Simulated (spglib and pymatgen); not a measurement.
Space group Amm2 (No. 38); a = 15.775 Å, b = 10.281 Å, c = 5.936 Å, α = β = γ = 90.00°

```
atom  site  symmetry       x       y       z
----  ----  --------  ------  ------  ------
K       4e       m..  0.5000  0.1666  0.1666
K       4d       m..  0.0000  0.1668  0.4999
Nb      8f         1  0.2508  0.1676  0.4991
Nb      4c       .m.  0.2510  0.0000  0.0019
S       4c       .m.  0.1533  0.0000  0.3330
S       8f         1  0.1532  0.3348  0.3336
S       4c       .m.  0.3482  0.0000  0.3367
S       8f         1  0.3482  0.3348  0.3317
```

How many optical modes are there at Γ, of which symmetry, and which show in IR and Raman spectra?

Point group mm2, 22 atoms in the primitive cell, 66 modes. Γ = 19A1 + 14A2 + 17B1 + 16B2. Acoustic: A1 + B1 + B2. IR active: 18A1 + 16B1 + 15B2. Raman active: 18A1 + 14A2 + 16B1 + 15B2. Silent: none. (Labels as in phonopy's character tables, standard setting.)…

Structure: Materials Project mp-1224044, relaxed with DFT. (spglib and pymatgen; tolerance 0.01 Å.)
